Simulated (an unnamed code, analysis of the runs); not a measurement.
**dicyanoacetylene, between Ir atomic chains**

Where do the molecule's levels lie against the Fermi level, and what passes?

Program: the unnamed code. Level of theory: DFT PBE, plane waves, PAW; relaxation of a junction, electrodes held but for their tips, in the first sound run; inputs show where later runs differ. Results are calculated unless marked as measured.

Most raw output is cut from this account.

In doubt: warnings of the run leave room for a lower electronic state (steps 3, 5), so energies may not be the lowest and differences between runs may mislead.

### 1. The structure

The cell holds 18 atoms: 12 Ir, 2 N and 4 C. Cell: a = 7.000 Å, b = 7.000 Å, c = 36.434 Å, α = 90.0°, β = 90.0°, γ = 90.0°. Electrodes: Ir atomic chain; the apex atoms were set 11.134 Å apart; the free molecule is N#CC#CC#N. Regions: lower lead, 6 atoms (6 Ir); bridge, 6 atoms (2 N and 4 C); upper lead, 6 atoms (6 Ir). Vacuum lies along a and b. The structure is stacked along c, and the current runs across the ab planes.

### 2. Relaxation of the scattering region

The bridge and the electrodes' tips relax, while 8 atoms stay at the lead's spacing, so that the ends still repeat as a lead. A lower cutoff serves here, since only the geometry is wanted.

Input file input.yaml:

```yaml
crystal:
  lattice:
    - [7.0, 0.0, 0.0]
    - [0.0, 7.0, 0.0]
    - [0.0, 0.0, 36.4340916402]
  atoms:
    - { symbol: Ir, position: [0.499999839, 0.49999999, 0.0], spin: 1.0 }
    - { symbol: Ir, position: [0.499999839, 0.49999999, 0.063127689], spin: 1.0 }
    - { symbol: Ir, position: [0.499999839, 0.49999999, 0.126255378], spin: 1.0 }
    - { symbol: Ir, position: [0.499999839, 0.49999999, 0.189383067], spin: 1.0 }
    - { symbol: Ir, position: [0.499999839, 0.49999999, 0.252510755], spin: 1.0 }
    - { symbol: Ir, position: [0.499999839, 0.49999999, 0.315638444], spin: 1.0 }
    - { symbol: "N", position: [0.499999991, 0.500000003, 0.377898813] }
    - { symbol: C, position: [0.500000069, 0.50000001, 0.409724947] }
    - { symbol: C, position: [0.500000154, 0.5, 0.451970284] }
    - { symbol: C, position: [0.500000161, 0.500000006, 0.484902034] }
    - { symbol: C, position: [0.50000008, 0.500000009, 0.527147364] }
    - { symbol: "N", position: [0.499999998, 0.500000002, 0.558973498] }
    - { symbol: Ir, position: [0.499999839, 0.49999999, 0.621233867], spin: 1.0 }
    - { symbol: Ir, position: [0.499999839, 0.49999999, 0.684361556], spin: 1.0 }
    - { symbol: Ir, position: [0.499999839, 0.49999999, 0.747489245], spin: 1.0 }
    - { symbol: Ir, position: [0.499999839, 0.49999999, 0.810616933], spin: 1.0 }
    - { symbol: Ir, position: [0.499999839, 0.49999999, 0.873744622], spin: 1.0 }
    - { symbol: Ir, position: [0.499999839, 0.49999999, 0.936872311], spin: 1.0 }
magnetization:
  spin_polarized: true
kpoints:
  mp_grid: { grid: [1, 1, 1] }
scf:
  occupations: { method: fermi_dirac, width: 0.1 }
hamiltonian:
  xc: pbe
relax:
  constraints: [{ sites: [0, 1, 2, 3, 14, 15, 16, 17] }]
  f_tol: 0.07
  max_steps: 30
basis:
  ecutwfc: "340 eV"
```

The run is started by

```console
> dft run input.yaml --threads 8 --pin off --max-ram 16384MiB --backend cpu --events-out ev --progress --plain --runs-dir out
```

It took 56 s on 8 threads of Arm Neoverse V2, shared host; peak memory 1.6 GiB; 6.7 min of CPU time.

Step by step:

| step | energy less that of the first step (eV) | largest force component (eV/Å) |
| --- | --- | --- |
| 1 | 0.0000 | 7.6114 |
| 2 | -0.8810 | 3.5970 |
| 3 | -1.0564 | 0.9483 |
| 4 | -1.0145 | 1.5396 |
| 5 | -1.0950 | 0.1110 |
| 6 | -1.0976 | 0.0782 |
| 7 | -1.1154 | 0.3396 |
| 8 | -1.0704 | 0.8096 |
| 9 | -1.1204 | 0.3411 |
| 10 | -1.1354 | 0.0898 |
| 11 | -1.1361 | 0.0463 |

Relaxation steps 4, 8 were tried and not accepted.

Forces are held to the 16 operations that the run works with; a distortion that breaks them can't arise in this run.

The atoms that moved most (Å):

| atom | dx | dy | dz | length |
| --- | --- | --- | --- | --- |
| Ir6 | 0.000 | 0.000 | 0.323 | 0.323 |
| Ir13 | 0.000 | 0.000 | -0.323 | 0.323 |
| Ir5 | 0.000 | 0.000 | 0.261 | 0.261 |
| Ir14 | 0.000 | 0.000 | -0.261 | 0.261 |
| C8 | 0.000 | 0.000 | 0.154 | 0.154 |
| C11 | 0.000 | 0.000 | -0.154 | 0.154 |
| N7 | 0.000 | 0.000 | 0.103 | 0.103 |
| N12 | 0.000 | 0.000 | -0.103 | 0.103 |

Final coordinates:

```cif
data_structure
_symmetry_space_group_name_H-M 'P 1'
_symmetry_Int_Tables_number 1
_cell_length_a 7.0000
_cell_length_b 7.0000
_cell_length_c 36.4341
_cell_angle_alpha 90.000
_cell_angle_beta 90.000
_cell_angle_gamma 90.000
_cell_volume 1785.27
loop_
_atom_site_label
_atom_site_type_symbol
_atom_site_fract_x
_atom_site_fract_y
_atom_site_fract_z
_atom_site_occupancy
Ir1 Ir 0.50000 0.50000 0.00000 1
Ir2 Ir 0.50000 0.50000 0.06313 1
Ir3 Ir 0.50000 0.50000 0.12626 1
Ir4 Ir 0.50000 0.50000 0.18938 1
Ir5 Ir 0.50000 0.50000 0.25967 1
Ir6 Ir 0.50000 0.50000 0.32450 1
N7 N 0.50000 0.50000 0.38073 1
C8 C 0.50000 0.50000 0.41395 1
C9 C 0.50000 0.50000 0.45100 1
C10 C 0.50000 0.50000 0.48587 1
C11 C 0.50000 0.50000 0.52293 1
N12 N 0.50000 0.50000 0.55614 1
Ir13 Ir 0.50000 0.50000 0.61237 1
Ir14 Ir 0.50000 0.50000 0.67720 1
Ir15 Ir 0.50000 0.50000 0.74749 1
Ir16 Ir 0.50000 0.50000 0.81062 1
Ir17 Ir 0.50000 0.50000 0.87374 1
Ir18 Ir 0.50000 0.50000 0.93687 1
```

Numbers from this step:

```yaml
energy_at_zero_smearing: -144943.5885 eV
total_moment: 13.03 μB
absolute_moment: 13.11 μB
```

Site moment by atom:

| atom | site moment (μB) |
| --- | --- |
| Ir1 | 0.62 |
| Ir2 | 0.48 |
| Ir3 | 0.45 |
| Ir4 | 0.66 |
| Ir5 | 1.22 |
| Ir6 | 0.92 |
| N7 | 0.00 |
| C8 | 0.02 |
| C9 | 0.01 |
| C10 | 0.01 |
| C11 | 0.02 |
| N12 | 0.00 |
| Ir13 | 0.92 |
| Ir14 | 1.22 |
| Ir15 | 0.66 |
| Ir16 | 0.45 |
| Ir17 | 0.48 |
| Ir18 | 0.62 |

The largest force component on a free atom ends at 0.046 eV/Å, under the limit of 0.07. The apex atoms end 10.49 Å apart, and their nearest bridge atoms lie at 2.05 Å (Ir–N) and 2.05 Å (Ir–N).

### 3. The open system, functional PBE

This step: DFT PBE, plane waves, PAW; transmission of a junction between electrodes (unnamed code).

The cell is now read as a scatterer between two semi-infinite leads, named by two sites one period apart. The scattering states in its self-consistent potential are matched to the leads' states at each energy. One point across is taken, as for a wire in vacuum.

Input file input.yaml:

```yaml
crystal:
  lattice:
    - [7.0, 0.0, 0.0]
    - [0.0, 7.0, 0.0]
    - [0.0, 0.0, 36.4340916402]
  atoms:
    - { symbol: Ir, position: [0.5, 0.5, 4.0e-10], spin: 0.62 }
    - { symbol: Ir, position: [0.5, 0.5, 0.0631276894], spin: 0.48 }
    - { symbol: Ir, position: [0.5, 0.5, 0.1262553784], spin: 0.45 }
    - { symbol: Ir, position: [0.5, 0.5, 0.1893830669], spin: 0.66 }
    - { symbol: Ir, position: [0.5, 0.5, 0.2596740994], spin: 1.22 }
    - { symbol: Ir, position: [0.5, 0.5, 0.3245012941], spin: 0.92 }
    - { symbol: "N", position: [0.5, 0.5, 0.3807319109] }
    - { symbol: C, position: [0.5, 0.5, 0.4139471959] }
    - { symbol: C, position: [0.5, 0.5, 0.4509979306] }
    - { symbol: C, position: [0.5, 0.5, 0.4858743813] }
    - { symbol: C, position: [0.5, 0.5, 0.522925116] }
    - { symbol: "N", position: [0.5, 0.5, 0.556140401] }
    - { symbol: Ir, position: [0.5, 0.5, 0.6123710178], spin: 0.92 }
    - { symbol: Ir, position: [0.5, 0.5, 0.6771982125], spin: 1.22 }
    - { symbol: Ir, position: [0.5, 0.5, 0.7474892449], spin: 0.66 }
    - { symbol: Ir, position: [0.5, 0.5, 0.8106169334], spin: 0.45 }
    - { symbol: Ir, position: [0.5, 0.5, 0.8737446224], spin: 0.48 }
    - { symbol: Ir, position: [0.5, 0.5, 0.9368723114], spin: 0.62 }
magnetization:
  spin_polarized: true
kpoints:
  mp_grid: { grid: [1, 1, 3] }
scf:
  occupations: { method: fermi_dirac, width: 0.05 }
hamiltonian:
  xc: pbe
output:
  transmission:
    leads: [[17, 0]]
    e_range: [-2.0, 2.0]
    de: 0.035
    kmesh: [1, 1]
    reduced_basis: true
  dos: { projected: true, e_range: [-5, 4] }
  write_potential: true
  write_density: true
  volumetric_format: npy
  elf: true
```

Elapsed: 60 s, on 8 threads; peak memory 4.2 GiB.

Numbers from this step:

| Item | Value |
| --- | --- |
| energy at zero smearing | -144944.1374 eV |
| total moment | 11.35 μB |
| absolute moment | 11.61 μB |
| transmission at the energy nearest the Fermi level, spin up | 0.7301 |
| transmission at the energy nearest the Fermi level, spin down | 1.830 |
| channels at the energy nearest the Fermi level, spin up | 4 |
| channels at the energy nearest the Fermi level, spin down | 6 |
| step of the lead's Hamiltonian | 42.4 meV |
| conductance of the lead as this run defines it | 5.000 G₀ |
| conductance of the junction | 1.276 G₀ |

The transmission by energy, zero at the Fermi level:

| energy (eV) | spin up | spin down |
| --- | --- | --- |
| -2.000 | 0.0958 | 0.325 |
| -1.790 | 0.0834 | 0.121 |
| -1.615 | 0.0935 | 0.0781 |
| -1.405 | 0.135 | 0.0658 |
| -1.195 | 0.243 | 0.0740 |
| -0.985 | 0.510 | 0.105 |
| -0.810 | 0.925 | 0.162 |
| -0.600 | 1.41 | 0.319 |
| -0.460 | 1.49 | 0.537 |
| -0.390 | 1.46 | 0.701 |
| -0.215 | 1.17 | 1.26 |
| -0.005 | 0.730 | 1.83 |
| 0.205 | 0.459 | 1.97 |
| 0.240 | 0.431 | 1.97 |
| 0.415 | 0.346 | 1.94 |
| 0.590 | 0.335 | 1.82 |
| 0.800 | 0.442 | 1.61 |
| 1.010 | 0.998 | 1.54 |
| 1.150 | 1.99 | 1.67 |
| 1.185 | 1.93 | 1.73 |
| 1.360 | 0.424 | 2.00 |
| 1.395 | 0.305 | 1.96 |
| 1.605 | 0.0552 | 0.816 |
| 1.815 | 0.00783 | 0.188 |

Table of open channels of the lead by energy, zero at the Fermi level:

| energy (eV) | spin up | spin down |
| --- | --- | --- |
| -2.000 | 4 | 3 |
| -1.790 | 6 | 4 |
| -1.615 | 6 | 4 |
| -1.405 | 6 | 4 |
| -1.195 | 6 | 5 |
| -0.985 | 6 | 6 |
| -0.810 | 6 | 6 |
| -0.600 | 6 | 6 |
| -0.390 | 6 | 6 |
| -0.215 | 4 | 6 |
| -0.005 | 4 | 6 |
| 0.205 | 4 | 6 |
| 0.415 | 4 | 4 |
| 0.590 | 4 | 4 |
| 0.800 | 3 | 4 |
| 1.010 | 3 | 4 |
| 1.185 | 3 | 4 |
| 1.395 | 3 | 3 |
| 1.605 | 3 | 3 |
| 1.815 | 3 | 3 |

Projected DOS an atom over height of the atomic layer and energy from the Fermi level.  broadened by a Gaussian of 0.15 eV, since few k-points sample the long cell.

Ten even steps from '0' (0.00 states/eV) to '9' (4.72 states/eV), each cell a mean:
```
111111101101111111
112211101101112211
223322000000223322
333232000000232333
444566000000665444
544746000000647445
566757000000757665
656889000000988656
776869000000968677
666725000000527666
565474000000474565
443253000000352344
222232000000232222
111242000000242111
110131000000131011
202232102201232202
202132102201231202
123110000000011321
243110000000011342
331110000000011133
000000000000000000
000000000000000000
```
Columns: height of the atomic layer (Å) from 1.6e-8 to 34.1 (not evenly spaced); rows upwards: energy from the Fermi level (eV) from -4.97 to 1.47.

Site moment by atom:

| atom | site moment (μB) |
| --- | --- |
| Ir1 | 0.56 |
| Ir2 | 0.47 |
| Ir3 | 0.41 |
| Ir4 | 0.54 |
| Ir5 | 1.08 |
| Ir6 | 0.83 |
| N7 | -0.01 |
| C8 | 0.01 |
| C9 | 0.00 |
| C10 | 0.00 |
| C11 | 0.01 |
| N12 | -0.01 |
| Ir13 | 0.83 |
| Ir14 | 1.08 |
| Ir15 | 0.54 |
| Ir16 | 0.41 |
| Ir17 | 0.47 |
| Ir18 | 0.56 |

Spin density in the ca plane at fractional y = 0.500, with atoms of Ir and N and C within 0.2 Å of it.

Values in e/Å³, 10 rows by 16 columns, each cell a mean:
```
 0.00  0.00  0.00  0.00  0.00  0.00  0.00  0.00  0.00  0.00  0.00  0.00  0.00  0.00  0.00  0.00
 0.00  0.00  0.00  0.00  0.00  0.00  0.00  0.00  0.00  0.00  0.00  0.00  0.00  0.00  0.00  0.00
 0.00  0.00  0.00  0.00  0.00  0.00  0.00  0.00  0.01  0.01  0.00  0.02  0.01  0.01  0.01  0.00
 0.00  0.00  0.00  0.00  0.00  0.00  0.00  0.00  0.07  0.12  0.01  0.17  0.03  0.05  0.07  0.01
-0.02  0.00  0.00  0.00  0.00  0.00  0.00 -0.01  0.17  0.28  0.06  0.33  0.09  0.08  0.12  0.02
-0.01  0.00  0.00  0.00  0.00  0.00  0.00 -0.01  0.14  0.25  0.05  0.32  0.07  0.08  0.12  0.02
 0.00  0.00  0.00  0.00  0.00  0.00  0.00  0.00  0.04  0.06  0.01  0.10  0.02  0.03  0.04  0.01
 0.00  0.00  0.00  0.00  0.00  0.00  0.00  0.00  0.01  0.00  0.00  0.01  0.00  0.00  0.00  0.00
 0.00  0.00  0.00  0.00  0.00  0.00  0.00  0.00  0.00  0.00  0.00  0.00  0.00  0.00  0.00  0.00
 0.00  0.00  0.00  0.00  0.00  0.00  0.00  0.00  0.00  0.00  0.00  0.00  0.00  0.00  0.00  0.00
```
Columns run along c (16.0 Å, from fractional 0.36 to 0.80 of the cell), rows up along a (7.0 Å). Atoms in or near the plane, at fractional coordinates: N at (0.38, 0.50), C at (0.41, 0.50), C at (0.45, 0.50), C at (0.49, 0.50), C at (0.52, 0.50), N at (0.56, 0.50), Ir at (0.61, 0.50), Ir at (0.68, 0.50), Ir at (0.75, 0.50).

Valence density in the ca plane at fractional y = 0.500, with atoms of Ir and N and C within 0.2 Å of it. It is the smooth field of the valence electrons, not physical close to the nuclei.

Ten steps, logarithmic in the rise over the least value, from '0' (0.0 e/Å³) to '9' (8.9 e/Å³), each cell a mean:
```
00000000000000000000000000000000000000000000
00000000000000000000000000000000000000000000
00000000000000000000000000000000000000000000
00000000000000000000000000000000000000000000
00000000000000000000000001000000000000000000
01111100111111001111101122211122211112221111
22222222222222222223222345432344432224543223
45555544455554445555543578754578763347876446
57776666666666666677755799965689975469997558
67877666667766666778765899965699985469998568
56666555555555555666654689854589874358987457
34443333333333333344333466543356643235664335
11111111111111111111111233222223321122332222
00000000000000000000000111111111110011111111
00000000000000000000000000000000000000000000
00000000000000000000000000000000000000000000
00000000000000000000000000000000000000000000
00000000000000000000000000000000000000000000
00000000000000000000000000000000000000000000
```
Columns run along c (16.0 Å, from fractional 0.36 to 0.80 of the cell), rows up along a (7.0 Å). Atoms in or near the plane, at fractional coordinates: N at (0.38, 0.50), C at (0.41, 0.50), C at (0.45, 0.50), C at (0.49, 0.50), C at (0.52, 0.50), N at (0.56, 0.50), Ir at (0.61, 0.50), Ir at (0.68, 0.50), Ir at (0.75, 0.50).

Electrostatic potential energy in the ca plane at fractional y = 0.500, with atoms of Ir and N and C within 0.2 Å of it. With pseudopotentials it is smooth inside the atoms' cores, unlike the true potential.

Values in eV, 10 rows by 16 columns, each cell a mean:
```
  4   4   4   4   3   3   3   3   3   3   3   3   3   3   3   3
  3   3   3   3   3   3   3   3   3   3   3   3   3   3   3   3
  2   2   2   2   2   2   2   2   3   3   2   2   2   2   2   3
-11  -8 -16  -2 -16  -8  -8 -16  -1  -2  -4  -3  -2  -3  -4  -2
-46 -37 -60 -13 -59 -38 -40 -58 -20 -47 -51 -44 -41 -41 -51 -49
-38 -30 -52 -10 -51 -31 -32 -50 -14 -33 -36 -31 -28 -29 -36 -34
 -4  -2  -6   0  -6  -3  -3  -6   1   1   0   0   0   0   0   1
  3   3   3   3   2   3   3   2   3   3   2   2   2   2   2   3
  3   4   3   3   3   3   3   3   3   3   3   3   3   3   3   3
  4   4   4   4   4   4   3   3   3   3   3   3   3   3   3   3
```
Columns run along c (16.0 Å, from fractional 0.13 to 0.57 of the cell; values clipped at the 3rd and 97th percentile), rows up along a (7.0 Å). Atoms in or near the plane, at fractional coordinates: Ir at (0.19, 0.50), Ir at (0.26, 0.50), Ir at (0.32, 0.50), N at (0.38, 0.50), C at (0.41, 0.50), C at (0.45, 0.50), C at (0.49, 0.50), C at (0.52, 0.50), N at (0.56, 0.50).

By hand: the program gives 2.0171 × 10^14 S/m² over the cell's cross-section of 49.00 Å² = 4.900 × 10^-19 m², so one cell conducts 9.884 × 10^-5 S. Divided by G0 = 2e²/h = 7.748 × 10^-5 S this is 1.28 G0, a resistance of 10.1 kΩ.

The conductance is 1.28 G₀, with 4 spin-up and 6 spin-down channels open in the lead. The value hangs on where a semilocal functional puts the molecule's levels, which is known only roughly. The lead's Hamiltonian steps by 42.4 meV, which the program calls too much for a lead. The largest term of the program's error estimate is 6 %.

### 4. Conductance and thermopower from T(E)

This step: Landauer integrals over the computed T(E), interpolated linearly between its energies (analysis of the runs above).

Conductance and thermopower are moments of T(E) over the thermal window; sliding the window along E stands for a gate that leaves T(E) rigid.

Numbers from this step:

```yaml
conductance_at_300_k_interpolated_from_t_e: 1.275 G₀
thermopower_at_300_k: 0.5908 μV/K
lorenz_number_over_l0: 0.9909
spin_polarisation_of_the_transmission: -43.57 %
```

T(E) held rigid; rough near sharp steps of T(E). Conductance at 300 K against shift of the leads' level:

shift of the leads' level (eV), conductance at 300 K (G₀) and a bar:
```
    -1.65       0.09 
    -1.55       0.09 
    -1.45       0.10 
    -1.40       0.10 
    -1.30       0.12 #
    -1.20       0.16 #
    -1.10       0.21 ##
    -1.05       0.25 ###
    -0.95       0.35 #####
    -0.85       0.48 #######
    -0.75       0.64 ##########
    -0.65       0.79 #############
    -0.60       0.86 ##############
    -0.50       0.97 ################
    -0.40       1.07 ##################
    -0.30       1.15 ####################
    -0.20       1.22 #####################
    -0.15       1.25 #####################
    -0.05       1.28 ######################
     0.05       1.27 ######################
     0.15       1.23 #####################
     0.20       1.22 #####################
     0.30       1.18 ####################
     0.40       1.15 ####################
     0.50       1.11 ###################
     0.60       1.08 ##################
     0.65       1.06 ##################
     0.75       1.03 #################
     0.85       1.05 ##################
     0.95       1.16 ####################
     1.05       1.43 #########################
     1.10       1.61 ############################
     1.20       1.71 ##############################
     1.30       1.39 ########################
     1.40       1.11 ###################
     1.45       0.97 ################
     1.55       0.63 ##########
     1.65       0.34 #####
```

T(E) held rigid; rough near sharp steps of T(E). Table of thermopower at 300 K by shift of the leads' level:

| shift of the leads' level (eV) | thermopower at 300 K (μV/K) |
| --- | --- |
| -1.6 | -0.0291 |
| -1.4 | -11.7 |
| -1.2 | -20.3 |
| -1.0 | -24.6 |
| -0.8 | -20.3 |
| -0.6 | -10.9 |
| -0.4 | -6.00 |
| -0.2 | -3.64 |
| 0.0 | 0.591 |
| 0.2 | 2.15 |
| 0.4 | 2.11 |
| 0.6 | 2.56 |
| 0.8 | -1.23 |
| 1.0 | -15.6 |
| 1.2 | 7.85 |
| 1.4 | 17.9 |
| 1.6 | 45.6 |

The two levels move by half the bias each and T(E) is held rigid. The current from the zero-bias T(E) by bias:

| bias (V) | current from the zero-bias T(E) (μA) |
| --- | --- |
| 0.000 | 0 |
| 0.100 | 9.87 |
| 0.200 | 19.7 |
| 0.300 | 29.4 |
| 0.400 | 38.9 |
| 0.500 | 48.3 |
| 0.600 | 57.4 |
| 0.700 | 66.3 |
| 0.800 | 75.0 |
| 0.900 | 83.5 |
| 1.000 | 91.7 |
| 1.100 | 99.7 |
| 1.200 | 107 |
| 1.300 | 115 |
| 1.400 | 122 |
| 1.500 | 128 |
| 1.600 | 135 |
| 1.700 | 141 |
| 1.800 | 147 |
| 1.900 | 152 |
| 2.000 | 158 |

By hand, Mott's formula: S = −(π²k²T/3e) d ln T/dE, and π²k²T/3e = 7.33 μV/K × eV at 300 K. The computed T is 2.56 at -0.075 eV and 2.53 at +0.065 eV (both spins added), so d ln T/dE ≈ -0.0787 per eV and S ≈ 0.577 μV/K, against 0.591 from the integrals.

The thermopower is 0.591 μV/K. The Lorenz ratio is 0.99, where the Wiedemann-Franz law gives 1. These values rest on a semilocal level alignment and on the mesh across the current. Moving the level by up to 0.1 eV either way gives -1.6 to 1.9 μV/K.

### 5. Transmission

This step: DFT PBEsol, plane waves, PAW; transmission of a junction between electrodes (unnamed code).

The transmission is repeated under another functional at the same atoms, to see how far the levels shift against the Fermi level.

input.yaml: that of step 3 with these lines changed.

```diff
@@ -31,3 +31,3 @@
 hamiltonian:
-  xc: pbe
+  xc: pbesol
 output:
@@ -43,2 +43 @@
   volumetric_format: npy
-  elf: true
```

Elapsed: 56 s, on 8 threads; peak memory 4.2 GiB; 6.2 min of CPU time.

This step gave:

| Quantity | Value |
| --- | --- |
| energy at zero smearing | -143273.1356 eV |
| total moment | 11.26 μB |
| absolute moment | 11.49 μB |
| transmission at the energy nearest the Fermi level, spin up | 0.7908 |
| step of the lead's Hamiltonian | 41.7 meV |
| conductance of the junction | 1.306 G₀ |

The conductance is 1.31 G₀, with 4 spin-up and 6 spin-down channels open in the lead. The conductance lies +2.4 % from that of the first transmission run. The lead's Hamiltonian steps by 41.7 meV, which the program calls too much for a lead. The largest term of the program's error estimate is 5 %.

Between step 3 and this run (PBEsol) the value for the conductance of the junction moves from 1.28 G₀ to 1.31 G₀ (+2 %).

(Continued in part 2 of 2.)

[Logs are printed without paths, hosts, clocks, repeated set-up lines and the standing remarks that a program may print on its own settings, such as how far it seeks lower states.]

[Hosts, paths, dates, database ids (printed as entryN), source tags and the programs' standing remarks are cut or masked in the printed files.]
